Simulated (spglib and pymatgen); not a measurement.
Space group I4/mmm (No. 139); a = b = 3.9537 Å, c = 17.2048 Å, α = β = γ = 90.00°

| atom | site | symmetry | x | y | z |
|---|---|---|---|---|---|
| Sb | 4e | 4mm | 0.0000 | 0.0000 | 0.1358 |
| Pt | 4c | mmm. | 0.0000 | 0.5000 | 0.0000 |
| Pt | 4d | -4m2 | 0.0000 | 0.5000 | 0.2500 |
| Pt | 4e | 4mm | 0.0000 | 0.0000 | 0.3863 |

The cell is strained by -3 % along [100]; perpendicular directions and fractional coordinates are kept.

Q: What space group results, and how do the sites split?

A: Orthorhombic, point group mmm (order 8, from 16), Pearson symbol oI16. Geometry alone; nothing is said of energy. Sites in one of the equivalent settings:

Space group Immm (No. 71); a = 3.8351 Å, b = 3.9537 Å, c = 17.2048 Å, α = β = γ = 90.00°

```
atom  site  symmetry       x       y       z
----  ----  --------  ------  ------  ------
Sb      4i       mm2  0.0000  0.0000  0.1358
Pt      2b       mmm  0.5000  0.0000  0.0000
Pt      2d       mmm  0.0000  0.5000  0.0000
Pt      4j       mm2  0.0000  0.5000  0.2500
Pt      4i       mm2  0.0000  0.0000  0.3863
```

Coordinates from mp-1078755 of the Materials Project (computed, not measured). Analysis: spglib and pymatgen, 0.01 Å.
